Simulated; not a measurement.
Input:

Input for the program:
```yaml
crystal:
  periodic: [false, false, false]
  atoms:
    - {symbol: N, position_ang: [-0.00000000, -0.00000000, -1.84027993]}
    - {symbol: C, position_ang: [-0.00000000, -0.00000000, -0.68801003]}
    - {symbol: C, position_ang: [0.00000000, 0.00000000, 0.68801003]}
    - {symbol: N, position_ang: [0.00000000, 0.00000000, 1.84027993]}
basis:
  gaussian:
    orbitals: def2-TZVPD
hamiltonian:
  xc: {name: LC-wPBE}
output: {forces: true}
```

**Question.** Predict the final energy.

**Answer.** -185.57559 Eh (LC-wPBE/def2-TZVPD). The basis has 148 functions.
